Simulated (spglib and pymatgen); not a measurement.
Space group P6₃/mmc (No. 194); a = b = 5.4982 Å, c = 4.4657 Å, α = β = 90.00°, γ = 120.00°

```
atom  site  symmetry       x       y       z
----  ----  --------  ------  ------  ------
Zn      2d      -6m2  0.6667  0.3333  0.2500
Pd      6h       mm2  0.1683  0.3366  0.2500
```

The cell is strained by +2 % along [110]; perpendicular directions and fractional coordinates are kept.

Q: What space group results, and how do the sites split?

A: Orthorhombic, point group mmm (order 8, from 24), Pearson symbol oS16. Sites in one of the equivalent settings:

Space group Cmcm (No. 63); a = 5.608 Å, b = 9.523 Å, c = 4.466 Å, α = β = γ = 90.00°

| atom | site | symmetry | x | y | z |
|---|---|---|---|---|---|
| Zn | 4c | m2m | 0.0000 | 0.3333 | 0.2500 |
| Pd | 8g | ..m | 0.2525 | 0.0842 | 0.2500 |
| Pd | 4c | m2m | 0.0000 | 0.1683 | 0.7500 |

Coordinates from mp-971909 of the Materials Project (computed, not measured). Analysis: spglib and pymatgen, 0.01 Å.
